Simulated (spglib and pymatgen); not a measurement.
## Tb2Fe3Si5 in P4/mnc

Space group P4/mnc (No. 128); a = b = 10.3149 Å, c = 5.4704 Å, α = β = γ = 90.00°

| atom | site | symmetry | x | y | z |
|---|---|---|---|---|---|
| Tb | 8h | m.. | 0.2363 | 0.0696 | 0.0000 |
| Fe | 8h | m.. | 0.3545 | 0.3770 | 0.0000 |
| Fe | 4d | 2.22 | 0.0000 | 0.5000 | 0.2500 |
| Si | 8h | m.. | 0.4797 | 0.1792 | 0.0000 |
| Si | 8g | ..2 | 0.1771 | 0.3229 | 0.2500 |
| Si | 4e | 4.. | 0.0000 | 0.0000 | 0.2742 |

### Question
List all atoms of the conventional cell.

### Answer
40 atoms, in fractional coordinates:

```csv
atom,x,y,z
Tb,0.0696,0.7637,0.0000
Tb,0.2363,0.0696,0.0000
Tb,0.2637,0.5696,0.5000
Tb,0.4304,0.2637,0.5000
Tb,0.5696,0.7363,0.5000
Tb,0.7363,0.4304,0.5000
Tb,0.7637,0.9304,0.0000
Tb,0.9304,0.2363,0.0000
Fe,0.1230,0.1455,0.5000
Fe,0.1455,0.8770,0.5000
Fe,0.3545,0.3770,0.0000
Fe,0.3770,0.6455,0.0000
Fe,0.6230,0.3545,0.0000
Fe,0.6455,0.6230,0.0000
Fe,0.8545,0.1230,0.5000
Fe,0.8770,0.8545,0.5000
Fe,0.0000,0.5000,0.2500
Fe,0.0000,0.5000,0.7500
Fe,0.5000,0.0000,0.2500
Fe,0.5000,0.0000,0.7500
Si,0.0203,0.6792,0.5000
Si,0.1792,0.5203,0.0000
Si,0.3208,0.0203,0.5000
Si,0.4797,0.1792,0.0000
Si,0.5203,0.8208,0.0000
Si,0.6792,0.9797,0.5000
Si,0.8208,0.4797,0.0000
Si,0.9797,0.3208,0.5000
Si,0.1771,0.3229,0.2500
Si,0.1771,0.3229,0.7500
Si,0.3229,0.8229,0.2500
Si,0.3229,0.8229,0.7500
Si,0.6771,0.1771,0.2500
Si,0.6771,0.1771,0.7500
Si,0.8229,0.6771,0.2500
Si,0.8229,0.6771,0.7500
Si,0.0000,0.0000,0.2742
Si,0.0000,0.0000,0.7258
Si,0.5000,0.5000,0.2258
Si,0.5000,0.5000,0.7742
```

Structure: Materials Project mp-22468, relaxed with DFT. Analysis: spglib and pymatgen, 0.01 Å.
